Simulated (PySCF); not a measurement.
Bonds broken one at a time in the series SiH2(OH)-X. Gas-phase values, no solvent. One relaxed conformer stands for each flexible species; it need not be the lowest. Strings in code marks are SMILES.

A: radical fragment (`[SiH3]`)
B: radical fragment (`[Br]`)
C: radical fragment (`[C]#N`)

Problem. Rank these by highest occupied spin orbital (lowest first), as PBE0-D4/def2-TZVP run with PySCF gives it.

Solution. C (-10.83 eV), B (-8.76 eV), A (-6.40 eV)
